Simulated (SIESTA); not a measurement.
SIESTA run on Li3N (P3m1, 4 atoms in the cell): self-consistent single point.

Method: SIESTA with GGA PBE, numerical atomic orbitals DZP, PseudoDojo PBE standard norm-conserving potentials (rewritten from UPF to PSML).

The change in words: 1 x 1 x 1 supercell, one Li atom moved by 0.02 angstrom along z. Reference geometry:
```yaml
crystal:
  lattice:
    - [1.81587, -3.14519, 0.00000]
    - [1.81587, 3.14519, 0.00000]
    - [0.00000, 0.00000, 3.85065]
  atoms:
    - { symbol: Li, position: [0.33333, 0.66667, 0.00000] }
    - { symbol: Li, position: [0.66667, 0.33333, 0.00000] }
    - { symbol: Li, position: [0.00000, 0.00000, 0.50000] }
    - { symbol: N, position: [0.00000, 0.00000, 0.00000] }
```

Reference input (self-consistent single point, DFT, GGA PBE, numerical atomic orbitals DZP, PseudoDojo PBE standard norm-conserving potentials (rewritten from UPF to PSML)): XC.functional = GGA; XC.authors = PBE; potentials = PseudoDojo PBE standard; PAO.BasisSize = DZP; PAO.EnergyShift = 0.005 Ry; MeshCutoff = 300 Ry; kgrid.MonkhorstPack = 7 7 6; OccupationFunction = FD; ElectronicTemperature = 116.05 K; PAO.Polarization.NonPerturbative = true; MaxSCFIterations = 150; SCF.Mixer.Method = Pulay. This run's input differs from it in these lines:

```diff
@@ -18,4 +18,4 @@
 %block AtomicCoordinatesAndAtomicSpecies
-     0.333333330    0.666666670    0.000000000  1
-     0.666666670    0.333333330    0.000000000  1
+     0.333333000    0.666667000    0.000000000  1
+     0.666667000    0.333333000    0.005194000  1
      0.000000000    0.000000000    0.500000000  1
```

The program printed (abridged):

```
        iscf     Eharris(eV)        E_KS(eV)     FreeEng(eV)     dDmax    Ef(eV) dHmax(eV)
   scf:    1     -837.469901     -865.033267     -865.033267  0.597241-11.526836 14.733184
   scf:    2     -873.943679     -871.317038     -871.317038  0.239371-10.392455  1.769234
   scf:    3     -871.439741     -871.419662     -871.419662  0.058663-10.298820  0.349418
   scf:    4     -871.435480     -871.431250     -871.431250  0.073683-10.103821  0.319670
   scf:    5     -871.436629     -871.434299     -871.434299  0.008031-10.099854  0.146396
   scf:    6     -871.436202     -871.435430     -871.435430  0.017912-10.133904  0.040086
   scf:    7     -871.435520     -871.435482     -871.435482  0.001491-10.128170  0.015550
   scf:    8     -871.435501     -871.435495     -871.435495  0.001820-10.133235  0.002971
   scf:    9     -871.435495     -871.435495     -871.435495  0.000225-10.132821  0.000139
   scf:   10     -871.435495     -871.435495     -871.435495  0.000007-10.132780  0.000093
SCF Convergence by DM+H criterion
max |DM_out - DM_in|         :     0.0000069587
max |H_out - H_in|      (eV) :     0.0000926825
SCF cycle converged after 10 iterations

Using DM_out to compute the final energy and forces

siesta: E_KS(eV) =             -871.4355

siesta: E_KS - E_eggbox =      -871.4355

siesta: Atomic forces (eV/Ang):
     1    0.000000   -0.000273   -0.038724
     2    0.000000    0.000265   -0.033703
     3   -0.000000   -0.000000    0.028342
     4   -0.000000    0.000000    0.044460
   Tot   -0.000000   -0.000007    0.000375
   Max    0.044460
   Res    0.021244    sqrt( Sum f_i^2 / 3N )
   Max    0.044460    constrained

Stress tensor Voigt[x,y,z,yz,xz,xy] (kbar):      -22.13      -22.74      -23.67       -0.00       -0.00        0.00
(Free)E + p*V (eV/cell)     -870.8083
   [... lines left out ...]
siesta: FreeEng =      -871.435495
siesta: Cell volume =         43.984190 Ang**3
siesta:          22.84694717         22.20162036  kBar
   [... lines left out ...]
               3dxy    3dyz    3dz2    3dxz    3dx2-y2
   4  5.902   1.704  -0.034   1.595   1.424   1.595  -0.163  -0.078  -0.163
              0.003   0.003   0.012   0.003   0.003

mulliken: Qtot =       14.000

Mulliken Atomic Populations:
Atom #   charge [q] valence [e]  Species
     1     0.242170    2.757830  Li
     2     0.242288    2.757712  Li
     3     0.417778    2.582222  Li
     4    -0.902236    5.902236  N
 Total    -0.000000
```

The run converged in 10 iterations. Against the reference run the free energy stays essentially unchanged (within 1 meV/atom), the pressure hardly changes (2.29 to 2.28 GPa), the largest force goes from 0.000 to 0.044 eV/Å and the gap on the mesh stays at 1.090 eV.

The starting cell has typed, rounded lattice constants, without a prior relaxation at this level. Its lattice was rescaled by up to half a per cent. For this run, on top of that: 1 x 1 x 1 supercell, one Li atom moved by 0.02 angstrom along z. Values carry the incompleteness of an atom-centred basis.
